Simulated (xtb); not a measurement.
xtb input:

```bash
xtb mol.xyz --gfn 2 --sp --chrg -1 --uhf 0
```
mol.xyz:
```
3

Al     0.08743083     0.01634629     0.06463959
H     -0.35206385    -1.45883506    -0.37059039
H     -0.78453698     1.24633333    -0.46972425
```

Task: Predict the final energy.

Result: -2.14823 Eh (GFN2-xTB).

This state (charge -1, singlet) is run at the relaxed geometry of the species with charge 0 and multiplicity 2.
